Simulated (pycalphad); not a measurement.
Source of the numbers: pycalphad with the COST 507 light-alloy database (1999); pressure 1 atm. These are 1990s assessments: newer ones move some temperatures and phases.

Molar enthalpy of Al-11.89Sn-11.24Zn (wt.%) in equilibrium (SER reference):

| T (°C) | H (kJ/mol) | phases |
|---|---|---|
| 827 | 34.98 | liquid |
| 787 | 33.72 | liquid |
| 747 | 32.45 | liquid |
| 707 | 31.19 | liquid |
| 667 | 29.92 | liquid |
| 627 | 28.67 | liquid |
| 587 | 20.19 | fcc + liquid |
| 547 | 16.67 | fcc + liquid |
| 507 | 14.77 | fcc + liquid |
| 467 | 13.33 | fcc + liquid |
| 427 | 12.02 | fcc + liquid |
| 387 | 10.79 | fcc + liquid |
| 347 | 9.60 | fcc + liquid |
| 307 | 8.44 | fcc + liquid |
| 267 | 7.31 | fcc + liquid |
| 227 | 6.21 | fcc + liquid |
| 187 | 4.80 | fcc + bct (Sn) + hcp (Zn) |
| 147 | 3.51 | fcc + bct (Sn) + hcp (Zn) |
| 107 | 2.31 | fcc + hcp (Zn) + bct (Sn) |

Cooling from 627 °C to 187 °C, across the freezing range, releases 23.9 kJ/mol, or 745 J/g. The slope is 31 J/(mol K) in the liquid and 32 J/(mol K) just below the solidus, where it includes any heat of precipitation. Liquidus 623 °C, solidus 198 °C. Changes were sought between steps of 40 K, so a narrower field can be missed.
